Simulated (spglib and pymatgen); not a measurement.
A powder of Ta4Fe4Si7 is tetragonal.

Simulated powder pattern, Co Kα, λ = 1.79026 Å (kinematic, ideal powder, no thermal factors, no anomalous dispersion; the 18 strongest lines at most, above 1 %, up to 2θ = 90°):

```json
[
 {"2θ (°)": "11.57", "I/Imax (%)": "40"},
 {"2θ (°)": "23.26", "I/Imax (%)": "12"},
 {"2θ (°)": "26.05", "I/Imax (%)": "10"},
 {"2θ (°)": "32.37", "I/Imax (%)": "21"},
 {"2θ (°)": "36.48", "I/Imax (%)": "35"},
 {"2θ (°)": "40.24", "I/Imax (%)": "27"},
 {"2θ (°)": "41.90", "I/Imax (%)": "15"},
 {"2θ (°)": "43.62", "I/Imax (%)": "11"},
 {"2θ (°)": "46.99", "I/Imax (%)": "100"},
 {"2θ (°)": "47.55", "I/Imax (%)": "17"},
 {"2θ (°)": "48.47", "I/Imax (%)": "9.2"},
 {"2θ (°)": "50.01", "I/Imax (%)": "41"},
 {"2θ (°)": "50.63", "I/Imax (%)": "21"},
 {"2θ (°)": "71.55", "I/Imax (%)": "9.1"},
 {"2θ (°)": "73.99", "I/Imax (%)": "8.7"},
 {"2θ (°)": "76.33", "I/Imax (%)": "10"},
 {"2θ (°)": "80.17", "I/Imax (%)": "23"},
 {"2θ (°)": "81.07", "I/Imax (%)": "23"}
]
```

Q: Assign Miller indices and find the cell.

A: Centring I, a = b = 12.560 Å, c = 5.007 Å, α = β = γ = 90.00°. Lines: 11.57° (110), 23.26° (220), 26.05° (310), 32.37° (301), 36.48° (321), 40.24° (411), 41.90° (002), 43.62° (112), 46.99° (431)+(501), 47.55° (440), 48.47° (222), 50.01° (312), 50.63° (600), 71.55° (651), 73.99° (811)+(741), 76.33° (552)+(712), 80.17° (433)+(503), 81.07° (732). The structure behind the pattern has space group I4/mmm (No. 139); the lines alone need not fix it.

Coordinates from mp-1193899 of the Materials Project (computed, not measured). By spglib and pymatgen, symprec 0.01 Å.
